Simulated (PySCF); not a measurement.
Gas-phase reaction: Ga2H6 + 3 H2 + 2 N ⇌ 2 GaH3.NH3

Computed with PySCF and rigid-rotor harmonic-oscillator thermochemistry at 1 bar. † marks an energy on the PBE0/def2-TZVP geometry and frequencies; other levels use their own. CCSD(T) freezes the core. 6-31G* has spherical d functions here. Open shells (unrestricted): N (multiplicity 4); the rest are closed-shell singlets. B3LYP is the form with VWN-RPA correlation. Ga: all electrons, no relativistic terms. Adducts (GaH3.NH3) have no counterpoise correction, and HF, PBE, BLYP, B3LYP and PBE0 lack dispersion. Ga2H6, GaH3.NH3: computed as isolated molecules; such fragments, hydroxides, amides, oligomers or adducts are transient or little studied in the gas. CCSD(T) isn't extrapolated to the basis-set limit; its ΔH°(298 K) is -1015.9 kJ in def2-SVP and -1045.6 kJ in def2-TZVPP. The harmonic model lacks anharmonicity and excited electronic states, which grow with temperature; levels with a mode under 35 cm⁻¹ are left out. Soft modes under 120 cm⁻¹ make the harmonic entropy rough for GaH3.NH3.

```json
[
 {"level": "B3LYP/6-31G*", "ΔE electronic, kJ": "-1176", "ΔH°(298 K), kJ": "-1081", "ΔS°(298 K), J/K": "-428", "ΔG°(1600 K), kJ": "-350"},
 {"level": "CCSD(T)/def2-SVP†", "ΔE electronic, kJ": "-1109", "ΔH°(298 K), kJ": "-1016", "ΔS°(298 K), J/K": "-428", "ΔG°(1600 K), kJ": "-289"},
 {"level": "HF/6-31G*", "ΔE electronic, kJ": "-696", "ΔH°(298 K), kJ": "-592", "ΔS°(298 K), J/K": "-426", "ΔG°(1600 K), kJ": "139"},
 {"level": "PBE/def2-SVP", "ΔE electronic, kJ": "-1298", "ΔH°(298 K), kJ": "-1208", "ΔS°(298 K), J/K": "-429", "ΔG°(1600 K), kJ": "-480"},
 {"level": "PBE0/def2-SVP†", "ΔE electronic, kJ": "-1250", "ΔH°(298 K), kJ": "-1157", "ΔS°(298 K), J/K": "-428", "ΔG°(1600 K), kJ": "-430"}
]
```
ΔH° is lowest at PBE/def2-SVP and highest at HF/6-31G*. No reference value is set beside these.
